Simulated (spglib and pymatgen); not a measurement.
An unreduced description of a crystal follows.

```yaml
crystal:
  lattice:
    - [-1.06238, -5.80267, 4.60653]
    - [-6.63531, -0.97410, 3.32317]
    - [-6.19029, -2.59043, -4.69069]
  atoms:
    - { symbol: Cd, position: [0.48327, 0.03779, 0.54498] }
    - { symbol: Cd, position: [0.16383, 0.73382, 0.54498] }
    - { symbol: Cd, position: [0.78724, 0.41438, 0.54498] }
    - { symbol: In, position: [0.64154, 0.40181, 0.03527] }
    - { symbol: In, position: [0.97781, 0.72927, 0.04407] }
    - { symbol: Se, position: [0.76883, 0.14722, 0.41715] }
    - { symbol: Se, position: [0.27268, 0.46034, 0.93189] }
    - { symbol: Se, position: [0.95187, 0.13632, 0.93189] }
    - { symbol: Se, position: [0.42275, 0.83939, 0.37890] }
    - { symbol: Se, position: [0.10508, 0.47473, 0.42588] }
    - { symbol: Se, position: [0.59670, 0.81551, 0.93189] }
```

Q: Reduce this cell to its standard setting and name the space group.

A: Trigonal, point group 3, Pearson symbol hR11; the primitive cell holds 11 atoms. Sites, in one of the equivalent choices of origin:

Space group R3, hexagonal axes (No. 146); a = b = 7.485 Å, c = 20.862 Å, α = β = 90.00°, γ = 120.00°

```json
[
 {"atom": "Cd", "site": "9b", "symmetry": "1", "x": "0.3524", "y": "0.0242", "z": "0.1672"},
 {"atom": "In", "site": "3a", "symmetry": "3.", "x": "0.0000", "y": "0.0000", "z": "0.3336"},
 {"atom": "In", "site": "3a", "symmetry": "3.", "x": "0.0000", "y": "0.0000", "z": "0.9973"},
 {"atom": "Se", "site": "9b", "symmetry": "1", "x": "0.0115", "y": "0.3437", "z": "0.2962"},
 {"atom": "Se", "site": "3a", "symmetry": "3.", "x": "0.0000", "y": "0.0000", "z": "0.1246"},
 {"atom": "Se", "site": "3a", "symmetry": "3.", "x": "0.0000", "y": "0.0000", "z": "0.7785"},
 {"atom": "Se", "site": "3a", "symmetry": "3.", "x": "0.0000", "y": "0.0000", "z": "0.4608"}
]
```

Structure: Materials Project mp-1226990, relaxed with DFT. By spglib and pymatgen, symprec 0.01 Å.
